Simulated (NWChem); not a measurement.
```tsv
	SMILES	formula	geometry optimised at
A	[SeH]Br	HSeBr	PBE0-D3(BJ)/def2-TZVP
B	[NH]=[Ti]([NH2])[F]	TiN2H3F	PBE0/def2-SVP
C	[SiH](C=C)(Cl)N	C2H6ClNSi	B3LYP/6-31G* (spherical d)
D	C=C[Si](F)(F)Cl	C2H3ClF2Si	PBE-D3(BJ)/def2-SVP
```

Question: Rank by dipole moment, lowest first, as NWChem gives it at M06-L/def2-SVP. Flexible species stand in one conformer each, which need not be the lowest.

Answer: A (1.25 D), B (1.74 D), C (2.03 D), D (2.61 D)
